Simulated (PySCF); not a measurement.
Gas-phase reaction: 2 SiHF₂ + SiH₂F₂ ⇌ 2 SiF₃ + SiH₄

Computed with PySCF and rigid-rotor harmonic-oscillator thermochemistry at 1 bar. † marks an energy on the PBE0/def2-TZVP geometry and frequencies; other levels use their own. MP2 freezes the core. 6-31G* has spherical d functions here. Open shells (unrestricted): SiHF₂ (multiplicity 2), SiF₃ (multiplicity 2); the rest are closed-shell singlets. B3LYP is the form with VWN-RPA correlation. SiHF₂: computed as isolated molecules; such fragments, hydroxides, amides, oligomers or adducts are transient or little studied in the gas. MP2 isn't extrapolated to the basis-set limit.

```tsv
level	ΔH°(298 K), kJ
B3LYP/6-31G*	-13
B3LYP/def2-TZVP†	-7
BLYP/def2-TZVP†	…
HF/6-31G*	-11
MP2/def2-SVP†	…
PBE0/def2-QZVP†	-12
PBE0/def2-SVP†	…
r2SCAN/def2-TZVP†	…
LDA/def2-TZVP†	-17
```

**Question.** What belongs in the gaps?

**Answer.** 
- BLYP/def2-TZVP†, ΔH°(298 K), kJ: -6
- MP2/def2-SVP†, ΔH°(298 K), kJ: -14
- PBE0/def2-SVP†, ΔH°(298 K), kJ: -11
- r2SCAN/def2-TZVP†, ΔH°(298 K), kJ: -18
